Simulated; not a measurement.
Spectroscopic constants of AlF-, multiplicity 2 (lowest of 2S+1 = 2, 4 at CCSD(T)/def2-TZVPP on PBE0 minima; our sources give no spin for the ground state, which may be another).

The constants come from a fifth-degree fit in 1/R (seven points, main isotopes). In def2 and cc sets the state is the lowest found near the PBE0 minimum, followed along R.

Correlated levels freeze the cores. CBS: X⁻³ extrapolation of the correlation energy, Hartree–Fock from the larger set.

The values were computed with an electronic-structure code. Values without a source in brackets are computed.

Problem. What bond length and harmonic frequency does B97M-V/def2-TZVPP give?

Solution. r_e = 1.723 Å, ω_e = 652 cm⁻¹.

Problem. What bond length and harmonic frequency does wB97M-V/def2-TZVPP give?

Solution. r_e = 1.743 Å, ω_e = 628 cm⁻¹.

Problem. What bond length and harmonic frequency does CCSD(T)/CBS(aug-cc-pV(T+d)Z, aug-cc-pV(Q+d)Z) give?

Solution. r_e = 1.703 Å, ω_e = 693 cm⁻¹.
